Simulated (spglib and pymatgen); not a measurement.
**Lu5(Co2Ge5)2 in P4/mbm**

Space group P4/mbm (No. 127); a = 12.655 Å, b = 12.655 Å, c = 4.098 Å, α = 90.00°, β = 90.00°, γ = 90.00°

```tsv
atom	site	symmetry	x	y	z
Lu	2a	4/m..	0.0000	0.0000	0.0000
Lu	4h	m.2m	0.3253	0.1747	0.5000
Lu	4h	m.2m	0.1140	0.3860	0.5000
Co	8i	m..	0.2466	0.0220	0.0000
Ge	4g	m.2m	0.4318	0.0682	0.0000
Ge	8i	m..	0.1578	0.1965	0.0000
Ge	8j	m..	0.1632	0.0073	0.5000
```

Problem. How many optical modes are there at Γ, of which symmetry, and which show in IR and Raman spectra?

Solution. Point group 4/mmm, 38 atoms in the primitive cell, 114 modes. Γ = 9A1g + 9A2g + 9B1g + 9B2g + 9Eg + 4A1u + 7A2u + 6B1u + 3B2u + 20Eu. Acoustic: A2u + Eu. IR active: 6A2u + 19Eu. Raman active: 9A1g + 9B1g + 9B2g + 9Eg. Silent: 9A2g + 4A1u + 6B1u + 3B2u. (Labels as in phonopy's character tables, standard setting.)

Problem. State what symmetry allows for the dielectric, piezoelectric and elastic tensors.

Solution. 
- Point group = 4/mmm
- Centre of inversion = yes
- Chiral (Sohncke) group = no
- Spontaneous polarisation = forbidden
- Dielectric tensor = 2 independent; non-zero ε11, ε22, ε33
- Piezoelectric tensor = all zero
- Elastic tensor = 6 independent; non-zero C11, C12, C13, C22, C23, C33, C44, C55, C66

(Cartesian frame: a along x, b in the xy plane; Voigt indices.)

Structure: Materials Project mp-1200552, relaxed with DFT. Analysis: spglib and pymatgen, 0.01 Å.
